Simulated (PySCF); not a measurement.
Gas-phase reaction: B(OH)3 + BH → B2O + 2 H2O

Energies from PySCF, thermal terms from the rigid-rotor harmonic-oscillator model, ideal gas at 1 bar. † marks an energy on the PBE0/def2-TZVP geometry and frequencies; other levels use their own. All species are closed-shell singlets. B3LYP is the form with VWN-RPA correlation. Strong static correlation: B2O.

B3LYP/def2-TZVP† gives ΔH°(298 K) = 262 kJ.

Q: What do LDA/def2-TZVP†, PBE/def2-SVP, ωB97X-V/def2-TZVP† give?

A: LDA/def2-TZVP†: 312 kJ; PBE/def2-SVP: 313 kJ; ωB97X-V/def2-TZVP†: 272 kJ. For scale, ΔH°(298 K) is 262 kJ at this level, 259 kJ at ωB97M-V/def2-TZVP†, and runs from 246 to 319 kJ over the 20 levels computed.
